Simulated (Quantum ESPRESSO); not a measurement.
Quantum ESPRESSO run on Os (P-3m1, 2 atoms in the cell): self-consistent single point.

Method: PBE, GBRV 1.5 ultrasoft (PBE) pseudopotentials (plane waves; Quantum ESPRESSO).

```xyz
2
Lattice="1.3582 -2.3524 0.0000 1.3582 2.3524 0.0000 0.0000 0.0000 4.2984" Properties=species:S:1:pos:R:3 pbc="T T T"
Os     1.3582     0.7841     1.1246
Os     1.3582    -0.7841     3.2238
```

Reference input (self-consistent single point, DFT, PBE, plane waves, GBRV 1.5 ultrasoft (PBE) pseudopotentials): ecutwfc = 40 Ry; ecutrho = 320 Ry; occupations = smearing; smearing = fermi-dirac; degauss = 0.0073499 Ry; potentials = {Os: os_pbe_v1.2.uspp.F.UPF}; K_POINTS = automatic 10 10 6 0 0 0; conv_thr = 1e-10 Ry. This run's input differs from it in these lines:

```diff
@@ -16,3 +16,3 @@
  smearing = 'fermi-dirac'
- degauss = 0.0073499
+ degauss = 0.0036749
 /
@@ -27,3 +27,3 @@
 K_POINTS automatic
-10 10 6  0 0 0
+27 27 15  0 0 0
 CELL_PARAMETERS angstrom
```

Output, abridged:

```
     Self-consistent Calculation

     iteration #  1     ecut=    40.00 Ry     beta= 0.70

     negative rho (up, down):  2.658E-01 0.000E+00

     total energy              =    -397.05050054 Ry
     estimated scf accuracy    <       0.36358516 Ry

     iteration #  2     ecut=    40.00 Ry     beta= 0.70

     negative rho (up, down):  2.611E-01 0.000E+00

     total energy              =    -397.14836122 Ry
     estimated scf accuracy    <       0.02797946 Ry

     iteration #  3     ecut=    40.00 Ry     beta= 0.70

     negative rho (up, down):  2.613E-01 0.000E+00

     total energy              =    -397.15366228 Ry
     estimated scf accuracy    <       0.00008918 Ry

   [... 5 blocks of this kind left out ...]

     iteration #  9     ecut=    40.00 Ry     beta= 0.70

     negative rho (up, down):  2.609E-01 0.000E+00

     total energy              =    -397.15374346 Ry
     estimated scf accuracy    <          2.1E-10 Ry

     iteration # 10     ecut=    40.00 Ry     beta= 0.70

     negative rho (up, down):  2.609E-01 0.000E+00
     End of self-consistent calculation

     Number of k-points >= 100: set verbosity='high' to print the bands.

     the Fermi energy is    27.0374 ev

!    total energy              =    -397.15374346 Ry
     estimated scf accuracy    <          3.7E-11 Ry
     smearing contrib. (-TS)   =      -0.00068905 Ry
     internal energy E=F+TS    =    -397.15305441 Ry

     convergence has been achieved in  10 iterations

     negative rho (up, down):  2.609E-01 0.000E+00

     Forces acting on atoms (cartesian axes, Ry/au):

     atom    1 type  1   force =     0.00000000    0.00000000   -0.03778832
     atom    2 type  1   force =     0.00000000    0.00000000    0.03778832

     Total force =     0.053441     Total SCF correction =     0.000004

     negative rho (up, down):  2.609E-01 0.000E+00
          total   stress  (Ry/bohr**3)                   (kbar)     P=      171.90
   0.00116702   0.00000000   0.00000000          171.67        0.00        0.00
   0.00000000   0.00116702   0.00000000            0.00      171.67        0.00
   0.00000000   0.00000000   0.00117170            0.00        0.00      172.36

   JOB DONE.
```

The run converged in 10 iterations. Against the reference run the free energy goes down by 2.2 meV/atom, the pressure goes from 17.50 to 17.19 GPa and the largest force goes from 0.906 to 0.972 eV/Å.

The starting cell has typed, rounded lattice constants, without a prior relaxation at this level. Its lattice was rescaled by up to half a per cent. One atom was moved a little off its site on purpose. Spin polarisation is off. With a pressure of about 17 GPa the cell is away from its equilibrium volume at this level.

Cost on one core of a shared machine: roughly 7 min.
